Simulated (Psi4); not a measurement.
C7H11O2 (SMILES CC(C)(C)C(O)=C[C]=O), doublet, geometry from GFN2-xTB; PBE0/6-31G* run with Psi4 1.11.

Input for Psi4:
```
memory 2 GB

molecule {
0 2
  C    -2.16952056   -0.96371238    0.07569488
  C    -1.25439969    0.27222208    0.18296405
  C    -1.54327689    1.00334319    1.50898963
  C    -1.58299122    1.21910886   -0.97253139
  C     0.18526337   -0.16518489    0.15311614
  O     0.63958026   -1.02179992    1.13698647
  C     1.13483401    0.21623438   -0.80453195
  C     2.39937829   -0.17981805   -0.82337117
  O     3.52317864   -0.50335577   -0.87960940
  H    -3.21338014   -0.65910296    0.09842768
  H    -1.98130486   -1.48850574   -0.85819613
  H    -2.00572333   -1.66105997    0.89543191
  H    -0.90692985    1.88084708    1.59864473
  H    -1.36368815    0.36446254    2.37198138
  H    -2.58227117    1.32346200    1.54023902
  H    -1.42368423    0.73250252   -1.93159492
  H    -0.97587916    2.11955417   -0.92186767
  H    -2.62843824    1.51399166   -0.91415755
  H    -0.08361825   -1.22081330    1.74040083
  H     0.84712260    0.88274860   -1.60030702
}

set basis 6-31g*
set reference uks

energy('pbe0')
print_variables()
```

What does Psi4 print? Leave out banner, timings and long lists.


```
   => Loading Basis Set <=

    Name: 6-31G*
    Role: ORBITAL
    Keyword: BASIS

         ---------------------------------------------------------
                                   SCF
               by Justin Turney, Rob Parrish, Andy Simmonett
                          and Daniel G. A. Smith
                              UKS Reference
         ---------------------------------------------------------

  ==> Geometry <==

    Molecular point group: c1
    Full point group: C1

    Geometry (in Angstrom), charge = 0, multiplicity = 2:

       Center              X                  Y                   Z               Mass
    ------------   -----------------  -----------------  -----------------  -----------------
         C           -2.296758992093    -0.934197042097     0.091469014750    12.000000000000
         C           -1.381638122093     0.301737417903     0.198738184750    12.000000000000
         C           -1.670515322093     1.032858527903     1.524763764750    12.000000000000
         C           -1.710229652093     1.248624197903    -0.956757255250    12.000000000000
         C            0.058024937907    -0.135669552097     0.168890274750    12.000000000000
         O            0.512341827907    -0.992284582097     1.152760604750    15.994914619570
         C            1.007595577907     0.245749717903    -0.788757815250    12.000000000000
         C            2.272139857907    -0.150302712097    -0.807597035250    12.000000000000
         O            3.395940207907    -0.473840432097    -0.863835265250    15.994914619570
         H           -3.340618572093    -0.629587622097     0.114201814750     1.007825032230
         H           -2.108543292093    -1.458990402097    -0.842421995250     1.007825032230
         H           -2.132961762093    -1.631544632097     0.911206044750     1.007825032230
         H           -1.034168282093     1.910362417903     1.614418864750     1.007825032230
         H           -1.490926582093     0.393977877903     2.387755514750     1.007825032230
         H           -2.709509602093     1.352977337903     1.556013154750     1.007825032230
         H           -1.550922662093     0.762017857903    -1.915820785250     1.007825032230
         H           -1.103117592093     2.149069507903    -0.906093535250     1.007825032230
         H           -2.755676672093     1.543506997903    -0.898383415250     1.007825032230
         H           -0.210856682093    -1.191297962097     1.756174964750     1.007825032230
         H            0.719884167907     0.912263937903    -1.584532885250     1.007825032230

  Running in c1 symmetry.

  Rotational constants: A =      0.10228  B =      0.03081  C =      0.02804 [cm^-1]
  Rotational constants: A =   3066.22059  B =    923.53599  C =    840.62900 [MHz]
  Nuclear repulsion =  448.301712242591009

  Charge       = 0
  Multiplicity = 2
  Electrons    = 69
  Nalpha       = 35
  Nbeta        = 34

  ==> Algorithm <==

  SCF Algorithm Type is DF.
  DIIS enabled.
  MOM disabled.
  Fractional occupation disabled.
  Guess Type is SAD.
  Energy threshold   = 1.00e-06
  Density threshold  = 1.00e-06
  Integral threshold = 1.00e-12

  ==> Primary Basis <==

  Basis Set: 6-31G*
    Blend: 6-31G*
    Number of shells: 76
    Number of basis functions: 157
    Number of Cartesian functions: 157
    Spherical Harmonics?: false
    Max angular momentum: 2

  ==> DFT Potential <==

   => LibXC <=

    Version 7.1.2
    S. Lehtola, C. Steigemann, M. J. T. Oliveira, and M. A. L. Marques,  SoftwareX 7, 1–5 (2018) (10.1016/j.softx.2017.11.002)

   => Composite Functional: PBE0 <=

    PBE0 Hyb-GGA Exchange-Correlation Functional

    C. Adamo and V. Barone,  J. Chem. Phys. 110, 6158 (1999) (10.1063/1.478522)
    M. Ernzerhof and G. E. Scuseria,  J. Chem. Phys. 110, 5029 (1999) (10.1063/1.478401)

    Deriv               =              1
    GGA                 =           TRUE
    Meta                =          FALSE

[...]

   -------------------------
    Irrep   Nso     Nmo
   -------------------------
     A        157     157
   -------------------------
    Total     157     157
   -------------------------

  ==> Iterations <==

                           Total Energy        Delta E     RMS |[F,P]|

   @DF-UKS iter SAD:  -422.44108311835066   -4.22441e+02   0.00000e+00
   @DF-UKS iter   1:  -422.76946343798329   -3.28380e-01   6.25954e-03 ADIIS/DIIS
   @DF-UKS iter   2:  -422.66660205320574    1.02861e-01   6.90110e-03 ADIIS/DIIS
   @DF-UKS iter   3:  -423.22769875381078   -5.61097e-01   1.07110e-03 ADIIS/DIIS
   @DF-UKS iter   4:  -423.24105156213380   -1.33528e-02   3.45404e-04 ADIIS/DIIS
   @DF-UKS iter   5:  -423.24217316591682   -1.12160e-03   1.67353e-04 ADIIS/DIIS
   @DF-UKS iter   6:  -423.24245187108119   -2.78705e-04   6.15275e-05 DIIS
   @DF-UKS iter   7:  -423.24250257471897   -5.07036e-05   2.86865e-05 DIIS
   @DF-UKS iter   8:  -423.24251912113641   -1.65464e-05   1.07408e-05 DIIS
   @DF-UKS iter   9:  -423.24252136651273   -2.24538e-06   5.75568e-06 DIIS
   @DF-UKS iter  10:  -423.24252181450123   -4.47988e-07   1.23024e-06 DIIS
   @DF-UKS iter  11:  -423.24252185688960   -4.23884e-08   6.79165e-07 DIIS
  Energy and wave function converged.

  ==> Post-Iterations <==

   Electrons on quadrature grid:
      Nalpha   =   34.9999143469 ; deviation = -8.565e-05
      Nbeta    =   33.9999242165 ; deviation = -7.578e-05
      Ntotal   =   68.9998385635 ; deviation = -1.614e-04

   @Spin Contamination Metric:   1.791879440E-02
   @S^2 Expected:                7.500000000E-01
   @S^2 Observed:                7.679187944E-01
   @S   Expected:                5.000000000E-01
   @S   Observed:                5.000000000E-01

    Orbital Energies [Eh]
    ---------------------

    Alpha Occupied:

[...]
    Alpha Virtual:

[...]
    Beta Occupied:

[...]
      34A     -0.256692

    Beta Virtual:

[...]
    Final Occupation by Irrep:
              A
    DOCC [    34 ]
    SOCC [     1 ]
    NA   [    35 ]
    NB   [    34 ]

  @DF-UKS Final Energy:  -423.24252185688960

   => Energetics <=

    Nuclear Repulsion Energy =            448.3017122425910088
    One-Electron Energy =               -1462.9961015336966739
    Two-Electron Energy =                 636.0697962224178355
    DFT Exchange-Correlation Energy =     -44.6179287882018372
    Empirical Dispersion Energy =           0.0000000000000000
    VV10 Nonlocal Energy =                  0.0000000000000000
    Total Energy =                       -423.2425218568895957

  UHF NO Occupations:
  HONO-2 :   33  A 1.9992417
  HONO-1 :   34  A 1.9925115
  HONO-0 :   35  A 1.0000000
  LUNO+0 :   36  A 0.0074885
  LUNO+1 :   37  A 0.0007583
  LUNO+2 :   38  A 0.0001767
  LUNO+3 :   39  A 0.0001674

Computation Completed

Properties will be evaluated at   0.000000,   0.000000,   0.000000 [a0]

Properties computed using the SCF density matrix

 Multipole Moments:

 ------------------------------------------------------------------------------------
     Multipole            Electronic (a.u.)      Nuclear  (a.u.)        Total (a.u.)
 ------------------------------------------------------------------------------------

 L = 1.  Multiply by 2.5417464519 to convert [e a0] to [Debye]
 Dipole X            :         15.2226615          -16.5907589           -1.3680974
 Dipole Y            :         -3.4799706            3.8485379            0.3685673
 Dipole Z            :         -1.9538687            2.0568067            0.1029380
 Magnitude           :                                                    1.4206085

 ------------------------------------------------------------------------------------

  Variable Map:
  ----------------------------------------------------------------------------
[...]
  Array Variable Map:
  ----------------------------------------------------------------------------
[...]
[...]
```
